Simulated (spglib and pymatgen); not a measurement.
# Rb2LiYCl6 in Fm-3m

Space group Fm-3m (No. 225); a = 10.480 Å, b = 10.480 Å, c = 10.480 Å, α = 90.00°, β = 90.00°, γ = 90.00°

| atom | site | symmetry | x | y | z |
|---|---|---|---|---|---|
| Rb | 8c | -43m | 0.2500 | 0.2500 | 0.2500 |
| Li | 4b | m-3m | 0.5000 | 0.5000 | 0.5000 |
| Y | 4a | m-3m | 0.0000 | 0.0000 | 0.0000 |
| Cl | 24e | 4m.m | 0.0000 | 0.0000 | 0.2517 |

Problem. Decompose the zone-centre vibrations into irreducible representations and say which are IR or Raman active.

Solution. Point group m-3m, 10 atoms in the primitive cell, 30 modes. Γ = A1g + Eg + T1g + 2T2g + 5T1u + T2u. Acoustic: T1u. IR active: 4T1u. Raman active: A1g + Eg + 2T2g. Silent: T1g + T2u. (Labels as in phonopy's character tables, standard setting.)

Problem. State what symmetry allows for the dielectric, piezoelectric and elastic tensors.

Solution. 
| Item | Value |
|---|---|
| Point group | m-3m |
| Centre of inversion | yes |
| Chiral (Sohncke) group | no |
| Spontaneous polarisation | forbidden |
| Dielectric tensor | 1 independent; non-zero ε11, ε22, ε33 |
| Piezoelectric tensor | all zero |
| Elastic tensor | 3 independent; non-zero C11, C12, C13, C22, C23, C33, C44, C55, C66 |

(Cartesian frame: a along x, b in the xy plane; Voigt indices.)

Coordinates from mp-1110679 of the Materials Project (computed, not measured). Worked out with spglib and pymatgen to 0.01 Å.
